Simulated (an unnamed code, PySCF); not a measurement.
Constitutional and geometric isomers with formula C2H5B. Isolated molecules, 0 K electronic values unless said otherwise. One relaxed conformer stands for each flexible species; it need not be the lowest. Strings in code marks are SMILES.

Quantity: electronic energy of isomers of C2H5B relative to `BC=C`, in kcal/mol. The restricted reference of `BC=C` is unstable towards unrestricted orbitals.

Level 1: B3LYP-D3(BJ)/def2-TZVP (PySCF)
Level 2: PBE-D3(BJ)/def2-TZVP // B3LYP-D3(BJ)/def2-TZVP (PySCF)
Level 3: frozen-core MP2/cc-pVTZ // B3LYP-D3(BJ)/def2-TZVP (unnamed code)
Level 4: SVWN5/6-31G* // B3LYP-D3(BJ)/def2-TZVP (PySCF)

```
species      level 1  level 2  level 3  level 4
-----------  -------  -------  -------  -------
`B1CC1`         13.5     8.25     11.2     5.00
`[H]/B=C/C`     17.8     15.4     17.9     15.4
`C=BC`          1.19    -1.79     1.81    -0.22
```
